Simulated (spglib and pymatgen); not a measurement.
Simulated powder pattern, Co Kα, λ = 1.79026 Å (kinematic, ideal powder, no thermal factors, no anomalous dispersion; the 14 strongest lines at most, above 1 %, up to 2θ = 90°):

```tsv
2θ (°)	I/Imax (%)
12.35	37
21.82	64
28.37	17
35.86	100
36.29	40
41.99	9.5
42.74	20
50.97	9.1
52.26	27
64.17	24
65.00	37
76.01	12
86.00	8.9
88.01	8.9
```

Task: Pick the candidate that matches the pattern.
A. KNaSmTaO5, P4/nmm, origin choice 1 (No. 129), a = b = 5.7491 Å, c = 8.3209 Å, α = β = γ = 90.00°
B. KNaNdTaO5, P4/nmm, origin choice 1 (No. 129), a = b = 5.7922 Å, c = 8.3377 Å, α = β = γ = 90.00°
C. KNaGdTaO5, P4/nmm, origin choice 1 (No. 129), a = b = 5.6652 Å, c = 8.2050 Å, α = β = γ = 90.00°

Result: A, KNaSmTaO5, P4/nmm, origin choice 1 (No. 129), a = b = 5.7491 Å, c = 8.3209 Å, α = β = γ = 90.00°

Other candidates: KNaGdTaO5, DFT-relaxed, Materials Project mp-863031; KNaNdTaO5, DFT-relaxed, Materials Project mp-861607.

Coordinates from mp-861957 of the Materials Project (computed, not measured). Analysis: spglib and pymatgen, 0.01 Å.
